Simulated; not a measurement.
# LiH (rock salt), cut as cuboid of 4 by 4 by 3 atoms, bare {100} faces

Cell contents Li24H24 (48 atoms). Vacuum separates the object from its periodic images.

All values below come from PBE (plane waves to 420 eV, PAW).

k-points: zone centre alone; occupations: Fermi-Dirac, 0.020 eV; spin polarisation not allowed. No spin-orbit coupling.

 The relaxation kept the symmetry of its start, so a lower minimum of less symmetry isn't excluded.

The electronic character is not metallic and the Kohn-Sham HOMO-LUMO gap is 3.51 eV. The depth of the highest filled level under the vacuum level comes out as 4.81 eV. The depth of the lowest empty level under the vacuum level is 1.30 eV (so near the vacuum level it may be a loosely bound state that hangs on the width of the vacuum). The weight of the highest filled level on the outer atoms is 0.98 and the weight of the lowest empty level on the outer atoms is 0.93. The excess energy per atom over the reference cells LiH is 0.168 eV/atom and the change of bonding against the cut comes out as none. The number of neighbours within 2.236 Å is 3 for 8 atoms, 4 for 20 atoms, 5 for 16 atoms, 6 for 4 atoms, the mean H-Li distance (least to greatest) comes out as 1.921 Å (1.820 to 2.018) and the cost of relaxation and final run comes out as roughly 0.02 core-hours.
